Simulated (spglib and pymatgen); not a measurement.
Film: NdCoSi3, I4mm (No. 107), a = b = 4.1152 Å, c = 9.5749 Å, α = β = γ = 90.00°.

Substrate: MgO, Fm-3m (No. 225), a = b = c = 4.1940 Å, α = β = γ = 90.00°; face (001).

Find a small coincidence cell for low-index faces of NdCoSi3 on MgO (001), and its misfit.

This is not unique; one that fits is lattice matching after Zur and McGill, cells up to 250 Å², about 3 % in length and 1 % in angle, strain as put on the film; geometry alone, chemistry at the interface ignored.

```tsv
film face	film meshes	substrate meshes	area (Å²)	side 1 (Å)	side 2 (Å)	angle (°)	strain 1 (%)	strain 2 (%)
(001)	1	2	17.6	4.19	4.19	90.0	+1.9	+1.9
(100)	3	14	123.1	4.19	29.36	90.0	+1.9	+2.2
(110)	5	16	140.7	5.93	23.91	82.9	+1.9	-0.8
(101)	4	10	87.9	4.19	20.97	90.0	+1.9	+0.6
```

MgO: Coordinates from mp-1265 of the Materials Project (computed, not measured).

Structure: Materials Project mp-1069204, relaxed with DFT. Worked out with spglib and pymatgen to 0.01 Å.
